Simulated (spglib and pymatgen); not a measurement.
Space group Pnma (No. 62); a = 6.804 Å, b = 4.373 Å, c = 7.577 Å, α = 90.00°, β = 90.00°, γ = 90.00°

```json
[
 {"atom": "Tm", "site": "4c", "symmetry": ".m.", "x": "0.4861", "y": "0.2500", "z": "0.1986"},
 {"atom": "Ga", "site": "4c", "symmetry": ".m.", "x": "0.1731", "y": "0.7500", "z": "0.0754"},
 {"atom": "Pt", "site": "4c", "symmetry": ".m.", "x": "0.2251", "y": "0.2500", "z": "0.9019"}
]
```

In the conventional cell, repeated periodically, the Ga atom at (0.1731, 0.7500, 0.0754) of the first cell is removed; no atom relaxes.

### Question
What space group results, and how do the sites split?

### Answer
Monoclinic, point group m (order 2, from 8), Pearson symbol mP11. Sites in one of the equivalent settings:

Space group Pm (No. 6); a = 6.804 Å, b = 4.373 Å, c = 7.577 Å, α = β = γ = 90.00°

```csv
atom,site,symmetry,x,y,z
Tm,1a,m,0.9861,0.0000,0.3014
Tm,1b,m,0.0139,0.5000,0.6986
Tm,1b,m,0.5139,0.5000,0.8014
Tm,1a,m,0.4861,0.0000,0.1986
Ga,1a,m,0.3269,0.0000,0.5754
Ga,1b,m,0.6731,0.5000,0.4246
Ga,1a,m,0.8269,0.0000,0.9246
Pt,1a,m,0.2251,0.0000,0.9019
Pt,1b,m,0.7749,0.5000,0.0981
Pt,1b,m,0.2749,0.5000,0.4019
Pt,1a,m,0.7251,0.0000,0.5981
```

The structure is the DFT-relaxed one (GGA, GGA+U or r2SCAN) of Materials Project entry mp-1103049. Analysis: spglib and pymatgen, 0.01 Å.
